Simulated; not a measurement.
PBE-D3(BJ) against PBE0-D3(BJ) for [acetic acid]+, multiplicity 2. Each level is taken at its own relaxed geometries (where no basis is named, def2-TZVP; DFT functionals carry a dispersion term only where D3 is named).

The structure compared is the lowest at PBE0-D3(BJ) among those that both levels reach and that pass the checks made (modes over 15 cm⁻¹, clear bonding, no singlet with degenerate open orbitals and, where defined, T1 under 0.022 for singlets or 0.03 for open shells and <S²> within 0.1 of the pure value). Its geometry at PBE0-D3(BJ):

```xyz
8

C     -0.9618    -0.1451     0.0082
C      0.4633     0.2287    -0.1277
O      1.3720    -0.4288     0.4837
O      0.7112     1.2072    -0.8631
H     -1.6149     0.5076    -0.5714
H     -1.0493    -1.1814    -0.3400
H     -1.2036    -0.0788     1.0758
H      2.2832    -0.1095     0.3344
```
Charge +1, spin multiplicity 2.

```tsv
quantity	PBE-D3(BJ)	PBE0-D3(BJ)	PBE-D3(BJ) − PBE0-D3(BJ)
acetic acid (Cs) above acetic acid (Cs) [another conformation, C–C–O–H torsions 0° against 180°] (kcal/mol)	2.5	1.8	+0.7
mean C–C bond (Å)	1.498	1.480	+0.018
mean C–H bond (Å)	1.104	1.095	+0.010
mean O–C bond (Å)	1.272	1.263	+0.009
mean O–H bond (Å)	0.989	0.977	+0.012
highest mode (cm⁻¹)	3516	3673	-157
harmonic zero-point energy (kcal/mol)	35.96	37.63	-1.67
```

Energy differences are electronic, without zero-point terms. The ab initio and DFT runs are unrestricted. Only some starts were tried; other isomers or loose complexes may lie lower. Modes are matched by rank, not by symmetry. 

PBE0-D3(BJ) is itself an approximate functional, so these are differences between two approximations. Differences are taken before rounding.
Like structures have the same bonds, angles within 12° and torsions within 30°; open shells and d-metal species must also agree within 0.045 Å and 12 % in the top mode, and such a diatomic may not be both longer by over 0.015 Å and stiffer by over 3 % at one level, to screen out the grossest mismatches of electronic state.
Bonds are judged by distance (1.2 times the sum of covalent radii, 1.32 for bridging hydrogen, 1.5 where pieces are held stiffly; atoms across a flat four-ring of two O, N, S or halogen bridges, and doubly bridged s-block atoms, are not joined).
